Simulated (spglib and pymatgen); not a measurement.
This cell was written in a non-standard basis with a shifted origin.

```cif
data_Ca4Pt4Si4
_chemical_formula_sum 'Ca4 Pt4 Si4'
_space_group_name_H-M_alt 'P 1'
_space_group_IT_number 1
_cell_length_a 11.63753
_cell_length_b 9.65725
_cell_length_c 5.91258
_cell_angle_alpha 111.748
_cell_angle_beta 35.360
_cell_angle_gamma 134.890
loop_
_space_group_symop_operation_xyz
  'x, y, z'
loop_
_atom_site_label
_atom_site_type_symbol
_atom_site_fract_x
_atom_site_fract_y
_atom_site_fract_z
_atom_site_occupancy
Ca1 Ca 0.16297 0.07187 0.66514 1
Ca2 Ca 0.19549 0.32949 0.22484 1
Ca3 Ca 0.42059 0.82949 0.40752 1
Ca4 Ca 0.93787 0.57187 0.48246 1
Pt1 Pt 0.59461 0.80679 0.65269 1
Pt2 Pt 0.97607 0.30679 0.02507 1
Pt3 Pt 0.38239 0.09457 0.86491 1
Pt4 Pt 0.76385 0.59457 0.23729 1
Si1 Si 0.86006 0.82435 0.52088 1
Si2 Si 0.49840 0.57701 0.36910 1
Si3 Si 0.61272 0.07701 0.76822 1
Si4 Si 0.74574 0.32435 0.12176 1
```

Problem. Reduce this cell to its standard setting and name the space group.

Solution. Monoclinic, point group 2/m, Pearson symbol mP12; the primitive cell holds 12 atoms. Sites, in one of the equivalent choices of origin:

Space group P2₁/c (No. 14); a = 5.9126 Å, b = 5.9247 Å, c = 7.6263 Å, α = γ = 90.00°, β = 117.98°

```
atom  site  symmetry       x       y       z
----  ----  --------  ------  ------  ------
Ca      4e         1  0.7961  0.1288  0.1125
Si      4e         1  0.2433  0.3763  0.0572
Pt      4e         1  0.3769  0.1061  0.3093
```

Coordinates from mp-8982 of the Materials Project (computed, not measured). By spglib and pymatgen, symprec 0.01 Å.
